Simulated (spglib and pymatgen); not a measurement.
Sm2HfS5 in Pnma

Space group Pnma (No. 62); a = 11.5613 Å, b = 7.8862 Å, c = 7.3281 Å, α = 90.00°, β = 90.00°, γ = 90.00°

| atom | site | symmetry | x | y | z |
|---|---|---|---|---|---|
| Sm | 8d | 1 | 0.1769 | 0.0016 | 0.9687 |
| Hf | 4c | .m. | 0.0066 | 0.7500 | 0.4262 |
| S | 8d | 1 | 0.0870 | 0.0353 | 0.3362 |
| S | 4c | .m. | 0.3171 | 0.2500 | 0.1583 |
| S | 4c | .m. | 0.0046 | 0.7500 | 0.0562 |
| S | 4c | .m. | 0.2058 | 0.2500 | 0.6807 |

Task: List all atoms of the conventional cell.

Result: 32 atoms, in fractional coordinates:

| atom | x | y | z |
|---|---|---|---|
| Sm | 0.1769 | 0.0016 | 0.9687 |
| Sm | 0.1769 | 0.4984 | 0.9687 |
| Sm | 0.3231 | 0.5016 | 0.4687 |
| Sm | 0.3231 | 0.9984 | 0.4687 |
| Sm | 0.6769 | 0.0016 | 0.5313 |
| Sm | 0.6769 | 0.4984 | 0.5313 |
| Sm | 0.8231 | 0.5016 | 0.0313 |
| Sm | 0.8231 | 0.9984 | 0.0313 |
| Hf | 0.0066 | 0.7500 | 0.4262 |
| Hf | 0.4934 | 0.2500 | 0.9262 |
| Hf | 0.5066 | 0.7500 | 0.0738 |
| Hf | 0.9934 | 0.2500 | 0.5738 |
| S | 0.0870 | 0.0353 | 0.3362 |
| S | 0.0870 | 0.4647 | 0.3362 |
| S | 0.4130 | 0.5353 | 0.8362 |
| S | 0.4130 | 0.9647 | 0.8362 |
| S | 0.5870 | 0.0353 | 0.1638 |
| S | 0.5870 | 0.4647 | 0.1638 |
| S | 0.9130 | 0.5353 | 0.6638 |
| S | 0.9130 | 0.9647 | 0.6638 |
| S | 0.1829 | 0.7500 | 0.6583 |
| S | 0.3171 | 0.2500 | 0.1583 |
| S | 0.6829 | 0.7500 | 0.8417 |
| S | 0.8171 | 0.2500 | 0.3417 |
| S | 0.0046 | 0.7500 | 0.0562 |
| S | 0.4954 | 0.2500 | 0.5562 |
| S | 0.5046 | 0.7500 | 0.4438 |
| S | 0.9954 | 0.2500 | 0.9438 |
| S | 0.2058 | 0.2500 | 0.6807 |
| S | 0.2942 | 0.7500 | 0.1807 |
| S | 0.7058 | 0.2500 | 0.8193 |
| S | 0.7942 | 0.7500 | 0.3193 |

Structure: Materials Project mp-1202520, relaxed with DFT. Analysis: spglib and pymatgen, 0.01 Å.
